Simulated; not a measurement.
Effort and miss along a sweep of kpoints.mp_grid.grid: Nb3Al (Pm-3n, 8 atoms in the cell)

Cell: a = 5.2073 Å, b = 5.2073 Å, c = 5.2073 Å, α = 90.00°, β = 90.00°, γ = 90.00°.

Method: PBEsol, default PAW files made with PBE (plane waves).

Base settings: kpoints.mp_grid.grid = 7 7 7; hamiltonian.xc = pbesol; hamiltonian.pseudopotentials = {kind: paw} (the program's default PAW files); scf.occupations.method = fermi_dirac; scf.occupations.width = 0.0073 Ry.

Misses are taken against the tightest run, 16 16 16, which need not be fully converged itself. The energy is the free energy per atom.

The count of work is k-points × plane waves × bands × iterations; it is no time, and leaves out set-up, grids and terms that scale otherwise. 

The starting cell comes from a database of computed structures (which also holds hypothetical and non-ambient phases and stackings), without a prior relaxation at this level. Spin polarisation is off. In the base run, with a pressure of about -6 GPa the cell is away from its equilibrium volume at this level. The program's pressure includes its estimate of the finite-basis (Pulay) stress.

The runs (kpoints.mp_grid.grid): 1 1 1 | 2 2 2 | 3 3 3 | 4 4 4 | 5 5 5 | 6 6 6 | 7 7 7 | 9 9 9 | 10 10 10 | 13 13 13 | 16 16 16.

Problem. Which is the coarsest setting among those run that, with all tighter ones, holds the energy within 20 meV/atom of the reference, and what does it save?

Solution. 3 3 3, off by 4.6 meV/atom; it needs 0.024 of the reference's count of work.

Problem. What does the step from 5 5 5 to 10 10 10 buy?

Solution. It takes the miss in the energy from 2.3 to 0.00 meV/atom, for 5.6 times the count of work.

| kpoints.mp_grid.grid | energy less reference (meV/atom) | pressure less reference (GPa) | count of work / reference |
|---|---|---|---|
| 1 1 1 | -1143.16 | -13.27 | 0.0071 |
| 2 2 2 | 80.02 | 0.87 | 0.024 |
| 3 3 3 | -4.64 | 0.50 | 0.024 |
| 4 4 4 | 0.28 | -0.26 | 0.061 |
| 5 5 5 | 2.30 | 0.17 | 0.061 |
| 6 6 6 | -1.77 | -0.08 | 0.12 |
| 7 7 7 | 1.35 | 0.06 | 0.12 |
| 9 9 9 | 0.16 | -0.01 | 0.21 |
| 10 10 10 | 0.00 | 0.01 | 0.34 |
| 13 13 13 | -0.06 | -0.01 | 0.51 |
| 16 16 16 | 0.00 | 0.00 | 1.0 |

Keys are those of the program.
